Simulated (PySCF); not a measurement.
Gas-phase reaction: SnHCl₃ + 2 H₂ = SnH₃Cl + 2 HCl

Computed with PySCF (xtb for GFN2) and rigid-rotor harmonic-oscillator thermochemistry at 1 bar. † marks an energy on the PBE0/def2-TZVP geometry and frequencies; other levels use their own. MP2 freezes the core. All species are closed-shell singlets. B3LYP is the form with VWN-RPA correlation. Sn: scalar-relativistic def2 core potential, no spin-orbit coupling. SnHCl₃, SnH₃Cl: computed as isolated molecules; such fragments, hydroxides, amides, oligomers or adducts are transient or little studied in the gas. MP2 isn't extrapolated to the basis-set limit.

MP2/def2-TZVPP† gives ΔH°(298 K) = 147 kJ.

Task: What do PBE0/def2-SVP†, GFN2-xTB, B3LYP/def2-TZVP† give?

Result: PBE0/def2-SVP†: 125 kJ; GFN2-xTB: 110 kJ; B3LYP/def2-TZVP†: 136 kJ. For scale, ΔH°(298 K) is 147 kJ at this level, 143 kJ at ωB97M-V/def2-TZVP†, and runs from 110 to 177 kJ over the 18 levels computed.
